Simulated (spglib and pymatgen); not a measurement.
# RbErSeCl₂O₃: one structure

This cell was written in a non-standard basis with a shifted origin.

```xyz
32
Lattice="6.6063 0.0000 0.0000 0.0000 7.0155 0.0000 1.9657 -7.0155 16.9630" Properties=species:S:1:pos:R:3 pbc="T T T"
Cl     4.8672    -4.4546    16.7540
Cl     2.3335     2.4135     5.0139
Cl     4.3788     0.3145    13.1205
Cl     6.6194    -3.0459    13.4954
Cl     2.6265    -1.0942    16.3791
Cl     7.1875    -3.1932     8.2725
Cl     4.9468     0.4618     7.8976
Cl     6.6990    -0.9469     4.6390
Er     2.3701     2.5258     2.3711
Er     4.9102     0.3496    10.5405
Er     0.6242     6.0335     2.0590
Er     6.6560    -3.1582    10.8526
O      4.9576     6.0167     1.7774
O      0.3499     1.2868     1.9606
O      0.3507     3.7640     2.0929
O      4.6358    -1.9192    10.4421
O      6.9304     1.5885    10.9510
O      4.6429     2.5089     2.6527
O      2.3226    -3.1413    11.1342
O      6.9296    -0.8886    10.8187
O      4.6366     2.6191    10.5744
O      2.6374     0.3664    10.2589
O      2.6444     4.7946     2.4695
O      2.6436     0.2563     2.3372
Rb     5.9133    -0.6705    15.9076
Rb     5.6529     2.8373     5.4855
Rb     3.3326    -3.4696    13.9670
Rb     1.6273     0.0381     7.4261
Se     3.5421    -3.1869     9.9485
Se     3.7381    -0.9532     2.9631
Se     1.4178     0.3208    11.4446
Se     5.8624     2.5545     1.4670
```

Task: Reduce this cell to its standard setting and name the space group.

Result: Monoclinic, point group 2/m, Pearson symbol mP32; the primitive cell holds 32 atoms. Sites, in one of the equivalent choices of origin:

Space group P2₁/c (No. 14); a = 6.606 Å, b = 7.015 Å, c = 17.586 Å, α = 90.00°, β = 105.30°, γ = 90.00°

```json
[
 {"atom": "Rb", "site": "4e", "symmetry": "1", "x": "0.2355", "y": "0.8005", "z": "0.0572"},
 {"atom": "Er", "site": "4e", "symmetry": "1", "x": "0.1386", "y": "0.3449", "z": "0.2592"},
 {"atom": "Se", "site": "4e", "symmetry": "1", "x": "0.6298", "y": "0.3408", "z": "0.2059"},
 {"atom": "Cl", "site": "4e", "symmetry": "1", "x": "0.2425", "y": "0.3609", "z": "0.4150"},
 {"atom": "Cl", "site": "4e", "symmetry": "1", "x": "0.1122", "y": "0.3399", "z": "0.1071"},
 {"atom": "O", "site": "4e", "symmetry": "1", "x": "0.1786", "y": "0.6684", "z": "0.2572"},
 {"atom": "O", "site": "4e", "symmetry": "1", "x": "0.4943", "y": "0.3473", "z": "0.2758"},
 {"atom": "O", "site": "4e", "symmetry": "1", "x": "0.1842", "y": "0.0215", "z": "0.2650"}
]
```

The structure is the DFT-relaxed one (GGA, GGA+U or r2SCAN) of Materials Project entry mp-557019. Worked out with spglib and pymatgen to 0.01 Å.
